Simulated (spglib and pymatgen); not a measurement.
Space group R-3, hexagonal axes (No. 148); a = 8.325 Å, b = 8.325 Å, c = 22.056 Å, α = 90.00°, β = 90.00°, γ = 120.00°

| atom | site | symmetry | x | y | z |
|---|---|---|---|---|---|
| Cd | 3a | -3. | 0.0000 | 0.0000 | 0.0000 |
| Fe | 6c | 3. | 0.0000 | 0.0000 | 0.1469 |
| Sb | 6c | 3. | 0.0000 | 0.0000 | 0.3530 |
| P | 18f | 1 | 0.2932 | 0.0048 | 0.2504 |
| O | 18f | 1 | 0.2225 | 0.0775 | 0.3034 |
| O | 18f | 1 | 0.1375 | 0.2207 | 0.4032 |
| O | 18f | 1 | 0.0032 | 0.2000 | 0.1922 |
| O | 18f | 1 | 0.1654 | 0.1948 | 0.0828 |

Primitive lattice vectors (Å):
```
 4.1626   2.4033   7.3520
-4.1626   2.4033   7.3520
 0.0000  -4.8065   7.3520
```

### Question
Compute the reciprocal basis b1, b2, b3 (a_i·b_j = 2π δ_ij).

### Answer
rows in 1/Å:
```
 0.7547   0.4357   0.2849
-0.7547   0.4357   0.2849
 0.0000  -0.8715   0.2849
```

Zone volume 0.5621 Å⁻³.

### Question
How many irreducible k-points remain of a Γ-centred 5×5×5 mesh, with time reversal?

### Answer
23 of 125.

Structure: Materials Project mp-703231, relaxed with DFT. By spglib and pymatgen, symprec 0.01 Å.
